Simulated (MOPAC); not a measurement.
Job for MOPAC: PM3 on C4H10O (SMILES CCOCC), a point of a torsion scan.

```
PM3 1SCF PRECISE CHARGE=0 THREADS=1
C4H10O

C      2.40498583 1    -0.30341132 1     0.18523344 1
C      1.13143542 1     0.52742743 1     0.03872056 1
O      0.02637519 1    -0.09863988 1     0.66291835 1
C     -0.31357048 1     0.39090990 1     1.94085285 1
C     -1.11521791 1     1.69126535 1     1.89355401 1
H      2.67795658 1    -0.40111018 1     1.23384826 1
H      2.24283557 1    -1.29726650 1    -0.22236485 1
H      3.22344315 1     0.17262110 1    -0.34822397 1
H      1.29080414 1     1.53430807 1     0.44029884 1
H      0.87496104 1     0.61746151 1    -1.02249327 1
H      0.58734485 1     0.52752240 1     2.55597348 1
H     -0.92232958 1    -0.39758457 1     2.39228624 1
H     -1.41030198 1     1.97657665 1     2.89969538 1
H     -2.00645357 1     1.55194753 1     1.28730661 1
H     -0.52718078 1     2.49834826 1     1.46206817 1
```

Output:

```
*******************************************************************************
 **                                                                           **
 **                              MOPAC v23.2.5                                **
 **                                                                           **
 *******************************************************************************
 ** MOPAC's Digital Object Identifier: https://doi.org/10.5281/zenodo.6511958 **
 **                                                                           **
 ** Please cite the open-source release paper for use of this MOPAC version:  **
 ** J. E. Moussa and J. J. P. Stewart (2026)                                  **
 ** MOPAC: An open-source semiempirical molecular orbital program             **
 ** J. Open Source Softw., 11(119), 8025, https://doi.org/10.21105/joss.08025 **
 *******************************************************************************

                              PM3 CALCULATION RESULTS

 *******************************************************************************
 *  PM3        - The PM3 Hamiltonian to be used
 *
 *
 *
 *                 CHARGE ON SYSTEM = 0
 *
 *
 *
 *  PRECISE    - TIGHTER CRITERIA TO BE USED
 *  1SCF       - DO 1 SCF AND THEN STOP
 *  THREADS=1  - MULTI-THREADING NOT USED
 *  T=         - A TIME OF 172800.0 SECONDS REQUESTED
 *  DUMP=N     - RESTART FILE WRITTEN EVERY 7200.0 SECONDS REQUESTED
 *******************************************************************************
PM3 1SCF PRECISE CHARGE=0 THREADS=1
 C4H10O

   ATOM   CHEMICAL          X               Y               Z
  NUMBER   SYMBOL      (ANGSTROMS)     (ANGSTROMS)     (ANGSTROMS)

     1       C          2.40498583  *  -0.30341132  *   0.18523344  *
     2       C          1.13143542  *   0.52742743  *   0.03872056  *
     3       O          0.02637519  *  -0.09863988  *   0.66291835  *
     4       C         -0.31357048  *   0.39090990  *   1.94085285  *
     5       C         -1.11521791  *   1.69126535  *   1.89355401  *
     6       H          2.67795658  *  -0.40111018  *   1.23384826  *
     7       H          2.24283557  *  -1.29726650  *  -0.22236485  *
     8       H          3.22344315  *   0.17262110  *  -0.34822397  *
     9       H          1.29080414  *   1.53430807  *   0.44029884  *
    10       H          0.87496104  *   0.61746151  *  -1.02249327  *
    11       H          0.58734485  *   0.52752240  *   2.55597348  *
    12       H         -0.92232958  *  -0.39758457  *   2.39228624  *
    13       H         -1.41030198  *   1.97657665  *   2.89969538  *
    14       H         -2.00645357  *   1.55194753  *   1.28730661  *
    15       H         -0.52718078  *   2.49834826  *   1.46206817  *



          CARTESIAN COORDINATES

    NO.       ATOM           X           Y           Z

     1         C          2.4050     -0.3034      0.1852
     2         C          1.1314      0.5274      0.0387
     3         O          0.0264     -0.0986      0.6629
     4         C         -0.3136      0.3909      1.9409
     5         C         -1.1152      1.6913      1.8936
     6         H          2.6780     -0.4011      1.2338
     7         H          2.2428     -1.2973     -0.2224
     8         H          3.2234      0.1726     -0.3482
     9         H          1.2908      1.5343      0.4403
    10         H          0.8750      0.6175     -1.0225
    11         H          0.5873      0.5275      2.5560
    12         H         -0.9223     -0.3976      2.3923
    13         H         -1.4103      1.9766      2.8997
    14         H         -2.0065      1.5519      1.2873
    15         H         -0.5272      2.4983      1.4621

  H: (PM3): J. J. P. STEWART, J. COMP. CHEM. 10, 209 (1989).
  C: (PM3): J. J. P. STEWART, J. COMP. CHEM. 10, 209 (1989).
  O: (PM3): J. J. P. STEWART, J. COMP. CHEM. 10, 209 (1989).

           Empirical Formula: C4 H10 O  =    15 atoms



      MOLECULAR POINT GROUP   :   C1


      RHF CALCULATION, NO. OF DOUBLY OCCUPIED LEVELS = 16


 -------------------------------------------------------------------------------
 PM3 1SCF PRECISE CHARGE=0 THREADS=1
 C4H10O



     1SCF WAS SPECIFIED, SO BFGS WAS NOT USED
     SCF FIELD WAS ACHIEVED


                              PM3 CALCULATION
                                                       MOPAC v23.2.5 Linux




          FINAL HEAT OF FORMATION =        -57.90197 KCAL/MOL =    -242.26185 KJ/MOL


          COSMO AREA              =        126.75 SQUARE ANGSTROMS
          COSMO VOLUME            =        113.02 CUBIC ANGSTROMS

          IONIZATION POTENTIAL    =         10.723117 EV
          HOMO LUMO ENERGIES (EV) =        -10.723  2.955
          NO. OF FILLED LEVELS    =         16
          MOLECULAR WEIGHT        =         74.1224         POINT GROUP:  C1

          MOLECULAR DIMENSIONS (Angstroms)

            Atom       Atom       Distance
            H    13    H     8     5.93926
            H    15    H    12     3.06659
            H     6    H    10     2.67866


          SCF CALCULATIONS        =          1





   ATOM   CHEMICAL          X               Y               Z
  NUMBER   SYMBOL      (ANGSTROMS)     (ANGSTROMS)     (ANGSTROMS)

     1       C          2.40498583  *  -0.30341132  *   0.18523344  *
     2       C          1.13143542  *   0.52742743  *   0.03872056  *
     3       O          0.02637519  *  -0.09863988  *   0.66291835  *
     4       C         -0.31357048  *   0.39090990  *   1.94085285  *
     5       C         -1.11521791  *   1.69126535  *   1.89355401  *
     6       H          2.67795658  *  -0.40111018  *   1.23384826  *
     7       H          2.24283557  *  -1.29726650  *  -0.22236485  *
     8       H          3.22344315  *   0.17262110  *  -0.34822397  *
     9       H          1.29080414  *   1.53430807  *   0.44029884  *
    10       H          0.87496104  *   0.61746151  *  -1.02249327  *
    11       H          0.58734485  *   0.52752240  *   2.55597348  *
    12       H         -0.92232958  *  -0.39758457  *   2.39228624  *
    13       H         -1.41030198  *   1.97657665  *   2.89969538  *
    14       H         -2.00645357  *   1.55194753  *   1.28730661  *
    15       H         -0.52718078  *   2.49834826  *   1.46206817  *

                             CARTESIAN COORDINATES

   1    C        2.404985830    -0.303411320     0.185233440
   2    C        1.131435420     0.527427430     0.038720560
   3    O        0.026375190    -0.098639880     0.662918350
   4    C       -0.313570480     0.390909900     1.940852850
   5    C       -1.115217910     1.691265350     1.893554010
   6    H        2.677956580    -0.401110180     1.233848260
   7    H        2.242835570    -1.297266500    -0.222364850
   8    H        3.223443150     0.172621100    -0.348223970
   9    H        1.290804140     1.534308070     0.440298840
  10    H        0.874961040     0.617461510    -1.022493270
  11    H        0.587344850     0.527522400     2.555973480
  12    H       -0.922329580    -0.397584570     2.392286240
  13    H       -1.410301980     1.976576650     2.899695380
  14    H       -2.006453570     1.551947530     1.287306610
  15    H       -0.527180780     2.498348260     1.462068170


           Empirical Formula: C4 H10 O  =    15 atoms



      MOLECULAR POINT GROUP   :   C1


                  EIGENVALUES
 -39.56146 -32.77081 -30.37099 -23.74280 -21.49169 -17.52333 -17.15949 -15.61836
 -14.66454 -14.45104 -13.53922 -13.25308 -13.06839 -12.02701 -11.64239 -10.72312
   2.95547   3.50444   3.74323   3.90155   3.96654   4.03132   4.15115   4.39332
   4.54464   4.62752   4.71780   4.74866   4.90666   6.09381


              NET ATOMIC CHARGES AND DIPOLE CONTRIBUTIONS

  ATOM NO.   TYPE          CHARGE      No. of ELECS.   s-Pop       p-Pop
    1          C          -0.142378        4.1424     1.14302     2.99936
    2          C           0.053208        3.9468     1.15493     2.79186
    3          O          -0.261219        6.2612     1.85053     4.41069
    4          C           0.058968        3.9410     1.15440     2.78664
    5          C          -0.149698        4.1497     1.14449     3.00521
    6          H           0.041636        0.9584     0.95836
    7          H           0.050440        0.9496     0.94956
    8          H           0.044453        0.9555     0.95555
    9          H           0.033439        0.9666     0.96656
   10          H           0.048937        0.9511     0.95106
   11          H           0.029299        0.9707     0.97070
   12          H           0.054178        0.9458     0.94582
   13          H           0.045792        0.9542     0.95421
   14          H           0.050780        0.9492     0.94922
   15          H           0.042165        0.9578     0.95784
 DIPOLE           X         Y         Z       TOTAL
 POINT-CHG.     0.441     0.685     0.419     0.916
 HYBRID         0.215     0.321     0.192     0.431
 SUM            0.656     1.006     0.611     1.347


          ATOMIC ORBITAL ELECTRON POPULATIONS

     Atom    s        px        py        pz
    1  C   1.14302   0.97620   1.00934   1.01382
    2  C   1.15493   0.87794   0.94883   0.96509
    3  O   1.85053   1.48462   1.61040   1.31566
    4  C   1.15440   0.96984   0.95285   0.86395
    5  C   1.14449   1.00884   0.98236   1.01401
    6  H   0.95836
    7  H   0.94956
    8  H   0.95555
    9  H   0.96656
   10  H   0.95106
   11  H   0.97070
   12  H   0.94582
   13  H   0.95421
   14  H   0.94922
   15  H   0.95784

 **********************
 *                    *
 * JOB ENDED NORMALLY *
 *                    *
 **********************




 == MOPAC DONE ==
```

The run finished.

Cost: about 0.020 core-seconds (a rough figure).
